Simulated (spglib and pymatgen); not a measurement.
H₄BrN: one structure

```
H4BrN
1.0
    5.71487     0.00000     0.00000
    0.00000     5.71487     0.00000
    0.00000     0.00000     4.10673
H Br N
8 2 2
Direct
  0.00000   0.85220   0.85475
  0.64780   0.50000   0.85475
  0.00000   0.14780   0.85475
  0.35220   0.50000   0.85475
  0.50000   0.64780   0.14525
  0.14780   0.00000   0.14525
  0.50000   0.35220   0.14525
  0.85220   0.00000   0.14525
  0.00000   0.50000   0.54167
  0.50000   0.00000   0.45833
  0.00000   0.00000   0.00000
  0.50000   0.50000   0.00000
```

Problem. Reduce this cell to its standard setting and name the space group.

Solution. Tetragonal, point group 4/mmm, Pearson symbol tP12; the primitive cell holds 12 atoms. Sites, in one of the equivalent choices of origin:

Space group P4/nmm, origin choice 1 (No. 129); a = b = 5.7149 Å, c = 4.1067 Å, α = β = γ = 90.00°

| atom | site | symmetry | x | y | z |
|---|---|---|---|---|---|
| H | 8i | .m. | 0.1478 | 0.0000 | 0.1452 |
| Br | 2c | 4mm | 0.5000 | 0.0000 | 0.4583 |
| N | 2a | -4m2 | 0.0000 | 0.0000 | 0.0000 |

Coordinates from mp-23675 of the Materials Project (computed, not measured). By spglib and pymatgen, symprec 0.01 Å.
